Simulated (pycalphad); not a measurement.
An equivalent pycalphad script:

```python
from pycalphad import Database, equilibrium, calculate, variables as v
import numpy as np
db = Database('COST507.tdb')
comps = ['AL', 'MN', 'FE', 'VA']
phases = ['AL11MN4', 'AL12MN', 'AL13FE4', 'AL2FE', 'AL4MN', 'AL5FE2', 'AL5FE4', 'AL6MN', 'AL8MN5_D810', 'BCC_B2', 'CBCC_A12', 'CUB_A13', 'FCC_A1', 'HCP_A3', 'LIQUID']
eq = equilibrium(db, comps, phases, {v.X('MN'): 0.0069, v.X('FE'): 0.0468, v.T: np.arange(1850, 499, -75), v.P: 101325, v.N: 1}, output=['HM', 'SM'])
```

Computed with pycalphad from the COST 507 light-alloy database (1999), at 1 atm. These are 1990s assessments: newer ones move some temperatures and phases. Phase fractions are per mole of atoms. Kinetics are ignored, which matters at the lower temperatures.

Results at three of the temperatures:

```
T = 1475.00 K, P = 101325 Pa, N = 1 mol of atoms
G = -86149 J/mol, H = 41921 J/mol, S = 86.83 J/(mol K)  (SER reference)
chemical potentials (J/mol): Al -81593, Mn -170431, Fe -165844
phase             fraction      x(Al)      x(Mn)      x(Fe)
LIQUID              1.0000     0.9463     0.0069     0.0468
```

```
T = 725.00 K, P = 101325 Pa, N = 1 mol of atoms
G = -31804 J/mol, H = 4943 J/mol, S = 50.68 J/(mol K)  (SER reference)
chemical potentials (J/mol): Al -26160, Mn -127833, Fe -131763
phase             fraction      x(Al)      x(Mn)      x(Fe)
FCC_A1              0.7459     0.9999   7.19e-05   1.37e-05
AL13FE4             0.1860     0.7639     0.0169     0.2191
AL6MN               0.0681     0.8571     0.0543     0.0886
```

```
T = 650.00 K, P = 101325 Pa, N = 1 mol of atoms
G = -28122 J/mol, H = 2727 J/mol, S = 47.46 J/(mol K)  (SER reference)
chemical potentials (J/mol): Al -22376, Mn -128757, Fe -129469
phase             fraction      x(Al)      x(Mn)      x(Fe)
FCC_A1              0.7366     1.0000   1.22e-05   3.37e-06
AL13FE4             0.1729     0.7643     0.0137     0.2220
AL6MN               0.0905     0.8571     0.0500     0.0928
```

Changes of the phase set, refined by bisection:

| T (K) | phases above | phases below |
|---|---|---|
| 1160.2 | LIQUID | AL13FE4 + LIQUID |
| 927.5 | AL13FE4 + LIQUID | AL13FE4 + FCC_A1 |
| 912.6 | AL13FE4 + FCC_A1 | AL13FE4 + AL6MN + FCC_A1 |

Database names, with the compositions (at.%) that they take in these runs: AL13FE4: Al 76 Fe 21-23 Mn 1; AL6MN: Al 86 Fe 8-10 Mn 4-6. FCC_A1 is fcc.
